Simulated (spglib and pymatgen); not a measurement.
Cs2CaH4: tetragonal, a = 4.6031 Å, b = 4.6031 Å, c = 15.5078 Å, α = 90.00°, β = 90.00°, γ = 90.00°.

**Question.** Give the spacings of the planes (212) and (2 1 -2) and the angle between them.

**Answer.** d(212) = 1.990 Å, d(2 1 -2) = 1.990 Å, angle between normals 29.7°; both lie in the zone [-1 2 0].

**Question.** Compute d for (3 -1 3) and (2 3 -1) and their interplanar angle.

**Answer.** d(3 -1 3) = 1.401 Å, d(2 3 -1) = 1.272 Å, angle between normals 76.7°; both lie in the zone [-8 9 11].

**Question.** Compute d for (1 -1 2) and (3 0 -2) and their interplanar angle.

**Answer.** d(1 -1 2) = 3.001 Å, d(3 0 -2) = 1.505 Å, angle between normals 55.6°; both lie in the zone [283].

Coordinates from mp-697133 of the Materials Project (computed, not measured). By spglib and pymatgen, symprec 0.01 Å.
